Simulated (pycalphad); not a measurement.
Phase fractions of W-14.1Ti (at.%)

Computed with pycalphad from the COST 507 light-alloy database (1999), at 1 atm. These are 1990s assessments: newer ones move some temperatures and phases. Amounts are mole fractions of atoms.

| T (K) | LIQUID | BCC_A2 |
|---|---|---|
| 3550 | 1.000 | - |
| 3400 | 0.478 | 0.522 |
| 3250 | ___ | ___ |
| 3100 | ___ | ___ |
| 2950 | 0.005 | 0.995 |

Some entries are withheld; supply them.


- 3250, LIQUID: 0.191
- 3250, BCC_A2: 0.809
- 3100, LIQUID: 0.075
- 3100, BCC_A2: 0.925

BCC_A2 is bcc.
